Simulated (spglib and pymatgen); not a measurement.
```cif
data_Al2CaGe2
_chemical_formula_sum 'Ca1 Al2 Ge2'
_space_group_name_H-M_alt 'P-3m1'
_space_group_IT_number 164
_space_group_name_Hall '-P 3 2"'
_cell_length_a 4.16967
_cell_length_b 4.16967
_cell_length_c 7.15371
_cell_angle_alpha 90.000
_cell_angle_beta 90.000
_cell_angle_gamma 120.000
loop_
_atom_site_label
_atom_site_type_symbol
_atom_site_symmetry_multiplicity
_atom_site_Wyckoff_symbol
_atom_site_fract_x
_atom_site_fract_y
_atom_site_fract_z
_atom_site_occupancy
Ca1 Ca 1 a 0.00000 0.00000 0.00000 1
Al1 Al 2 d 0.66667 0.33333 0.37221 1
Ge1 Ge 2 d 0.33333 0.66667 0.26204 1
```

### Question
What layers does a cut along (100) meet, and what is the surface unit cell?

### Answer
Surface mesh 4.170 Å × 7.154 Å, angle 90.0°, area 29.83 Å². The stacking repeats (up to a lateral shift) every 3.611 Å. Layers (atoms within 0.1 Å grouped), per mesh:

| layer | height (Å) | atoms | gap to next (Å) |
|---|---|---|---|
| 1 | 0.00 | Ca | 1.20 |
| 2 | 1.20 | Ge Al | 1.20 |
| 3 | 2.41 | Al Ge | 1.20 |

The structure is the DFT-relaxed one (GGA, GGA+U or r2SCAN) of Materials Project entry mp-3862. (spglib and pymatgen; tolerance 0.01 Å.)
